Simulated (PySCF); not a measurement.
Gas-phase reaction: TeF₄ + 2 O = TeO₂ + 4 F

Method: PySCF energies plus ideal-gas RRHO corrections (1 bar). † marks an energy on the PBE0/def2-TZVP geometry and frequencies; other levels use their own. CCSD(T) freezes the core. Open shells (unrestricted): O (multiplicity 3, electronic degeneracy 9), F (multiplicity 2, electronic degeneracy 6); the rest are closed-shell singlets. Spin-orbit splitting is ignored; it lowers the true energy and changes the entropy of O, F. B3LYP is the form with VWN-RPA correlation. Te: scalar-relativistic def2 core potential, no spin-orbit coupling. CCSD(T) isn't extrapolated to the basis-set limit; its ΔH°(298 K) is 639.7 kJ in def2-SVP and 668.7 kJ in def2-TZVPP. The harmonic model lacks anharmonicity and excited electronic states, which grow with temperature; levels with a mode under 35 cm⁻¹ are left out. Warning, large T1 diagnostic: TeO₂ (CCSD(T)/def2-SVP†, CCSD(T)/def2-TZVPP†).

```tsv
level	ΔE electronic, kJ	ΔH°(298 K), kJ	ΔS°(298 K), J/K	ΔG°(2000 K), kJ
B3LYP/def2-TZVP†	702	698	262	185
BLYP/def2-TZVP†	683	679	262	166
CCSD(T)/def2-SVP†	644	640	262	127
CCSD(T)/def2-TZVPP†	673	669	262	156
HF/def2-TZVP†	683	679	262	166
PBE/def2-SVP	709	705	257	203
PBE/def2-TZVP†	707	703	262	190
PBE0/def2-TZVP	712	707	262	194
r2SCAN/def2-TZVP†	718	713	262	201
```
ΔH° is lowest at CCSD(T)/def2-SVP† and highest at r2SCAN/def2-TZVP†. No reference value is set beside these.
